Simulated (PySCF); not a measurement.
Gas-phase reaction: Al2O + 4 Cl = 2 AlCl2 + O

Energies from PySCF, thermal terms from the rigid-rotor harmonic-oscillator model, ideal gas at 1 bar. The comparison is the NASA 1993 polynomial table, which mixes measured and estimated data. After a fit of one offset per element over all species, the range-separated, M06-2X, PBE0/def2-QZVP and CCSD(T)/def2-TZVPP enthalpies, where run, lie to one side of the table for Al2O (-34 kJ/mol), AlCl2 (+44 kJ/mol): a fault of the table's entry, another state or a shared error of the levels is possible; this was not checked at source. † marks an energy on the PBE0/def2-TZVP geometry and frequencies; other levels use their own. CCSD(T) freezes the core. 6-31G* has spherical d functions here. Open shells (unrestricted): Cl (multiplicity 2), AlCl2 (multiplicity 2), O (multiplicity 3); the rest are closed-shell singlets. Spin-orbit splitting is ignored; it lowers the true energy and changes the entropy of Cl, O. B3LYP is the form with VWN-RPA correlation. For this reaction the table lies outside the span of B3LYP, CCSD(T), M06-2X, MP2, PBE0, r2SCAN, ωB97M-V, ωB97X-V in their largest bases here; which side is off was not settled. CCSD(T) isn't extrapolated to the basis-set limit. The table's entry may be an old estimate for Al2O, AlCl2 (not checked at source). Warning, large T1 diagnostic: Al2O (CCSD(T)/def2-SVP†).

B3LYP/6-31G* gives ΔH°(298 K) = -500.6 kJ.

**Question.** What does CCSD(T)/def2-SVP† give, and where does the table lie?

**Answer.** CCSD(T)/def2-SVP†: -484.2 kJ. Table: -651.5 kJ.
